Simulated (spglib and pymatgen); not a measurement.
**NaS: one structure**

An unreduced description of a crystal follows.

```xyz
12
Lattice="-7.5681 0.0000 5.3468 3.7840 -6.5541 5.3468 -3.7840 6.5541 0.0000" Properties=species:S:1:pos:R:3 pbc="T T T"
Na     0.1244    -5.7779     7.0286
Na    -3.6596     4.8428     1.6817
Na    -8.7001     5.1541     4.3552
Na    -1.1321     0.4650     4.3552
Na    -7.7059     2.8096     7.0286
Na    -5.1929     2.8096     4.3552
S     -6.2697     4.9943     2.7498
S     -6.2697     0.6249     8.0966
S     -6.2697     0.6249     5.9605
S     -2.4857    -1.5598     5.9605
S      1.2983    -3.7446     5.4150
S     -2.4857     2.8096     3.2953
```

Reduce this cell to its standard setting and name the space group.

Hexagonal, point group -6m2, Pearson symbol hP12; the primitive cell holds 12 atoms. Sites, in one of the equivalent choices of origin:

Space group P-62m (No. 189); a = 7.568 Å, b = 7.568 Å, c = 5.347 Å, α = 90.00°, β = 90.00°, γ = 120.00°

```
atom  site  symmetry       x       y       z
----  ----  --------  ------  ------  ------
Na      3f       m2m  0.0000  0.3102  0.0000
Na      3g       m2m  0.3577  0.3577  0.5000
S       2e       3.m  0.0000  0.0000  0.3018
S       4h       3..  0.3333  0.6667  0.1998
```

The structure is the DFT-relaxed one (GGA, GGA+U or r2SCAN) of Materials Project entry mp-409. Analysis: spglib and pymatgen, 0.01 Å.
